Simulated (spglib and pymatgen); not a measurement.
Space group Fm-3m (No. 225); a = b = c = 11.7427 Å, α = β = γ = 90.00°

| atom | site | symmetry | x | y | z |
|---|---|---|---|---|---|
| Cs | 8c | -43m | 0.2500 | 0.2500 | 0.2500 |
| Na | 4a | m-3m | 0.0000 | 0.0000 | 0.0000 |
| La | 4b | m-3m | 0.5000 | 0.5000 | 0.5000 |
| Br | 24e | 4m.m | 0.0000 | 0.0000 | 0.2504 |

### Question
Do the factor-group analysis of the Γ-point phonons.

### Answer
Point group m-3m, 10 atoms in the primitive cell, 30 modes. Γ = A1g + Eg + T1g + 2T2g + 5T1u + T2u. Acoustic: T1u. IR active: 4T1u. Raman active: A1g + Eg + 2T2g. Silent: T1g + T2u. (Labels as in phonopy's character tables, standard setting.)

The structure is the DFT-relaxed one (GGA, GGA+U or r2SCAN) of Materials Project entry mp-1079096. (spglib and pymatgen; tolerance 0.01 Å.)
